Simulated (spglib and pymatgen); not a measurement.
Space group Cmcm (No. 63); a = 9.4714 Å, b = 7.7946 Å, c = 5.7423 Å, α = 90.00°, β = 90.00°, γ = 90.00°

| atom | site | symmetry | x | y | z |
|---|---|---|---|---|---|
| La | 8g | ..m | 0.3226 | 0.1643 | 0.2500 |
| Al | 4c | m2m | 0.0000 | 0.3017 | 0.2500 |
| Al | 4a | 2/m.. | 0.0000 | 0.0000 | 0.0000 |

Q: Decompose the zone-centre vibrations into irreducible representations and say which are IR or Raman active.

A: Point group mmm, 8 atoms in the primitive cell, 24 modes. Γ = 3Ag + 3B1g + B2g + 2B3g + 2Au + 4B1u + 5B2u + 4B3u. Acoustic: B1u + B2u + B3u. IR active: 3B1u + 4B2u + 3B3u. Raman active: 3Ag + 3B1g + B2g + 2B3g. Silent: 2Au. (Labels as in phonopy's character tables, standard setting.)

Structure: Materials Project mp-12684, relaxed with DFT. Worked out with spglib and pymatgen to 0.01 Å.
